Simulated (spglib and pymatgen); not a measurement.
## SrCu2(BO3)2 in I4cm

Space group I4cm (No. 108); a = 9.1003 Å, b = 9.1003 Å, c = 6.8381 Å, α = 90.00°, β = 90.00°, γ = 90.00°

```tsv
atom	site	symmetry	x	y	z
Sr	4a	4..	0.0000	0.0000	0.4984
Cu	8c	..m	0.1158	0.3842	0.2525
B	8c	..m	0.2977	0.2023	0.2514
O	8c	..m	0.4037	0.0963	0.2600
O	16d	1	0.1482	0.1698	0.2480
```

Q: Decompose the zone-centre vibrations into irreducible representations and say which are IR or Raman active.

A: Point group 4mm, 22 atoms in the primitive cell, 66 modes. Γ = 10A1 + 7A2 + 6B1 + 9B2 + 17E. Acoustic: A1 + E. IR active: 9A1 + 16E. Raman active: 9A1 + 6B1 + 9B2 + 16E. Silent: 7A2. (Labels as in phonopy's character tables, standard setting.)

Q: State what symmetry allows for the dielectric, piezoelectric and elastic tensors.

A: 
| Property | Value |
|---|---|
| Point group | 4mm |
| Centre of inversion | no |
| Chiral (Sohncke) group | no |
| Spontaneous polarisation | allowed, components z |
| Dielectric tensor | 2 independent; non-zero ε11, ε22, ε33 |
| Piezoelectric tensor | 3 independent; non-zero d15, d24, d31, d32, d33 |
| Elastic tensor | 6 independent; non-zero C11, C12, C13, C22, C23, C33, C44, C55, C66 |

(Cartesian frame: a along x, b in the xy plane; Voigt indices.)

Structure: Materials Project mp-1191148, relaxed with DFT. Worked out with spglib and pymatgen to 0.01 Å.
